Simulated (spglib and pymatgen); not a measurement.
Film: Nd3GaCo3, Cmcm (No. 63), a = 4.2126 Å, b = 10.2861 Å, c = 13.1692 Å, α = β = γ = 90.00°.

Substrate: Pt, Fm-3m (No. 225), a = b = c = 3.9432 Å, α = β = γ = 90.00°; face (001).

Q: Find a small coincidence cell for low-index faces of Nd3GaCo3 on Pt (001), and its misfit.

A: This is not unique; one that fits is lattice matching after Zur and McGill, cells up to 250 Å², about 3 % in length and 1 % in angle, strain as put on the film; geometry alone, chemistry at the interface ignored.

| film face | film meshes | substrate meshes | area (Å²) | side 1 (Å) | side 2 (Å) | angle (°) | strain 1 (%) | strain 2 (%) |
|---|---|---|---|---|---|---|---|---|
| (100) | none | – | – | – | – | – | – | – |
| (010) | none | – | – | – | – | – | – | – |
| (001) | 7 | 20 | 155.5 | 5.58 | 27.88 | 90.0 | +0.3 | +2.2 |
| (110) | 3 | 28 | 217.7 | 5.58 | 39.04 | 90.0 | +0.3 | -1.2 |

Pt: Coordinates from mp-126 of the Materials Project (computed, not measured).

Structure: Materials Project mp-1103877, relaxed with DFT. Worked out with spglib and pymatgen to 0.01 Å.
